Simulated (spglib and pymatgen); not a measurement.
**K2TeBr6 in P4/mnc**

Space group P4/mnc (No. 128); a = b = 7.4560 Å, c = 11.1408 Å, α = β = γ = 90.00°

```csv
atom,site,symmetry,x,y,z
K,4d,2.22,0.0000,0.5000,0.2500
Te,2a,4/m..,0.0000,0.0000,0.0000
Br,8h,m..,0.1959,0.3071,0.0000
Br,4e,4..,0.0000,0.0000,0.2446
```

In the conventional cell, repeated periodically, the Te atom at (0.0000, 0.0000, 0.0000) of the first cell is removed; no atom relaxes.

**Question.** What space group results, and how do the sites split?

**Answer.** Tetragonal, point group 4/m (order 8, from 16), Pearson symbol tP17. (No energy is implied.) Sites in one of the equivalent settings:

Space group P4/m (No. 83); a = 7.456 Å, b = 7.456 Å, c = 11.141 Å, α = 90.00°, β = 90.00°, γ = 90.00°

```csv
atom,site,symmetry,x,y,z
K,4i,2..,0.0000,0.5000,0.2500
Te,1d,4/m..,0.5000,0.5000,0.5000
Br,4k,m..,0.1929,0.3041,0.5000
Br,4j,m..,0.1959,0.3071,0.0000
Br,2g,4..,0.0000,0.0000,0.2446
Br,2h,4..,0.5000,0.5000,0.2554
```

The structure is the DFT-relaxed one (GGA, GGA+U or r2SCAN) of Materials Project entry mp-23411. Worked out with spglib and pymatgen to 0.01 Å.
